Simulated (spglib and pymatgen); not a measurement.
Total pair distribution g(r) of the ideal crystal, all pairs weighted alike, broadened by a Gaussian of σ = 0.08 Å:

(r (Å), g(r)): (1.8, 0.00); (1.9, 0.07); (2.0, 0.90); (2.1, 2.36); (2.2, 1.30); (2.3, 0.15); (2.4, 0.01); (2.5, 0.07); (2.6, 0.69); (2.7, 1.47); (2.8, 0.79); (2.9, 1.31); (3.0, 2.37); (3.1, 0.94); (3.2, 0.17); (3.3, 1.24); (3.4, 3.56); (3.5, 2.16); (3.6, 0.31); (3.7, 0.49); (3.8, 1.42); (3.9, 0.89); (4.0, 0.28); (4.1, 1.17); (4.2, 1.81); (4.3, 0.67); (4.4, 0.06); (4.5, 0.00); (4.6, 0.03); (4.7, 0.45); (4.8, 1.62); (4.9, 1.31); (5.0, 0.25); (5.1, 0.20); (5.2, 1.13); (5.3, 1.49); (5.4, 0.96); (5.5, 1.59); (5.6, 1.86); (5.7, 1.40); (5.8, 1.17); (5.9, 2.41); (6.0, 1.65)

Which structure gives this pair distribution?
(A) Cs2TlInF6, Fm-3m (No. 225), a = b = c = 9.6423 Å, α = β = γ = 90.00°
(B) Cs2TlGaF6, Fm-3m (No. 225), a = b = c = 9.3315 Å, α = β = γ = 90.00°
(C) Cs2KInF6, Fm-3m (No. 225), a = b = c = 9.4527 Å, α = β = γ = 90.00°
(D) Tl2InGaF6, Fm-3m (No. 225), a = b = c = 9.0712 Å, α = β = γ = 90.00°

A, Cs2TlInF6, Fm-3m (No. 225), a = b = c = 9.6423 Å, α = β = γ = 90.00°

Other candidates: Cs2TlGaF6, DFT-relaxed, Materials Project mp-989558; Tl2InGaF6, DFT-relaxed, Materials Project mp-989555; Cs2KInF6, DFT-relaxed, Materials Project mp-989639.

Coordinates from mp-989537 of the Materials Project (computed, not measured). By spglib and pymatgen, symprec 0.01 Å.
